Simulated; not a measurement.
A set of cells, compared by their band gap.

Cell A: Ga2O3 (corundum, R-3c), 10 atoms in the cell, k-point mesh 8×8×8 on the run's own vectors.
```
Ga2O3
1.0
   -2.52883     4.38007     0.00000
   -5.05766     0.00000     0.00000
   -2.52883     1.46002     4.54083
Ga O
4 6
Direct
  0.85584   0.85584   0.43248
  0.14416   0.14416   0.56752
  0.64416   0.64416   0.06752
  0.35584   0.35584   0.93248
  0.05312   0.44688   0.75000
  0.94688   0.55312   0.25000
  0.44688   0.75000   0.75000
  0.55312   0.25000   0.25000
  0.75000   0.05312   0.75000
  0.25000   0.94688   0.25000
```

Cell B: Rh2O3 (corundum, R-3c), 10 atoms in the cell; this is a cell whose start was taken from, or built on, an entry of a structure database, and that this text hasn't matched to a measured one; spin state with PBE: run without spin, k-point mesh 8×8×8 on the run's own vectors.
```
Rh2O3
1.0
   -2.58749     4.48167     0.00000
   -5.17499     0.00000     0.00000
   -2.58749     1.49389     4.67520
Rh O
4 6
Direct
  0.15080   0.15080   0.54760
  0.84920   0.84920   0.45240
  0.34920   0.34920   0.95240
  0.65080   0.65080   0.04760
  0.25000   0.95028   0.25000
  0.75000   0.04972   0.75000
  0.54972   0.25000   0.25000
  0.45028   0.75000   0.75000
  0.95028   0.54972   0.25000
  0.04972   0.45028   0.75000
```

Plane-wave PAW calculations with the program, its default PAW set, cutoff 500 eV. The structures are at rest with PBE; other levels are single points on them. Neutral cells; Fermi-Dirac smearing of at most 0.05 eV in the solids, energies taken to zero width. The lattices are those relaxed with PBE, so at other levels the solids can be strained. No structure search was made; lower ones may exist. No Hubbard U is applied. Spin-orbit coupling is left out. A dispersion term ran beside these levels; it doesn't touch the electrons. Gaps are highest filled to lowest empty Kohn-Sham level on the run's k-point mesh, states of defects and surfaces included; edges off the mesh make the true gap smaller, and under 0.08 eV counts as none; a gap is called direct where the least direct separation is within 0.02 eV of it.

Give the band gap (eV) at the level r2SCAN, cell by cell.


```tsv
cell	r2SCAN
A	3.09 (indirect)
B	0.94 (indirect)
```

With r2SCAN the value of A exceeds that of B by 2.15 eV.
